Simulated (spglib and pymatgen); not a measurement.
Space group P-6m2 (No. 187); a = 3.403 Å, b = 3.403 Å, c = 13.575 Å, α = 90.00°, β = 90.00°, γ = 120.00°

| atom | site | symmetry | x | y | z |
|---|---|---|---|---|---|
| Ta | 1f | -6m2 | 0.6667 | 0.3333 | 0.5000 |
| W | 1e | -6m2 | 0.6667 | 0.3333 | 0.0000 |
| Se | 2h | 3m. | 0.3333 | 0.6667 | 0.3740 |
| Se | 2g | 3m. | 0.0000 | 0.0000 | 0.1219 |

Problem. What layers does a cut along (100) meet, and what is the surface unit cell?

Solution. Surface mesh 3.403 Å × 13.575 Å, angle 90.0°, area 46.19 Å². The stacking repeats (up to a lateral shift) every 2.947 Å. Layers (atoms within 0.1 Å grouped), per mesh:

```json
[
 {"layer": "1", "height (Å)": "0.00", "atoms": "Se2", "gap to next (Å)": "0.98"},
 {"layer": "2", "height (Å)": "0.98", "atoms": "Se2", "gap to next (Å)": "0.98"},
 {"layer": "3", "height (Å)": "1.96", "atoms": "Ta W", "gap to next (Å)": "0.98"}
]
```

Structure: Materials Project mp-1217821, relaxed with DFT. (spglib and pymatgen; tolerance 0.01 Å.)
